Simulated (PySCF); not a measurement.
Gas-phase reaction: 2 AlCl + AlH ⇌ AlHCl2 + 2 Al

Method: PySCF energies (xtb for GFN2) plus ideal-gas RRHO corrections (1 bar). † marks an energy on the PBE0/def2-TZVP geometry and frequencies; other levels use their own. MP2 and CCSD(T) freeze the core. 6-31G* has spherical d functions here. Open shells (unrestricted): Al (multiplicity 2, electronic degeneracy 6); the rest are closed-shell singlets. GFN2 has no spin-polarisation term. Spin-orbit splitting is ignored; it lowers the true energy and changes the entropy of Al. AlHCl2: computed as isolated molecules; such fragments, hydroxides, amides, oligomers or adducts are transient or little studied in the gas. MP2 isn't extrapolated to the basis-set limit; its ΔH°(298 K) is 127.9 kJ in def2-SVP and 143.3 kJ in def2-TZVPP. CCSD(T) isn't extrapolated to the basis-set limit; its ΔH°(298 K) is 148.7 kJ in def2-SVP and 155.0 kJ in def2-TZVPP. The harmonic model lacks anharmonicity and excited electronic states, which grow with temperature; levels with a mode under 35 cm⁻¹ are left out.

```csv
level,"ΔE electronic, kJ","ΔH°(298 K), kJ","ΔS°(298 K), J/K","ΔG°(600 K), kJ"
CCSD(T)/def2-SVP†,139,149,-25,163
GFN2-xTB,296,304,-21,316
HF/6-31G*,75,85,-27,100
HF/def2-TZVP†,68,77,-25,92
M06-2X/def2-TZVP†,175,184,-25,199
MP2/def2-TZVPP†,134,143,-25,158
PBE0/def2-QZVP†,133,142,-25,157
PBE0/def2-SVP†,131,140,-25,155
r2SCAN/def2-TZVP†,116,126,-25,140
ωB97X-V/def2-TZVP†,143,152,-25,166
```
ΔH° is lowest at HF/def2-TZVP† and highest at GFN2-xTB. No reference value is set beside these.
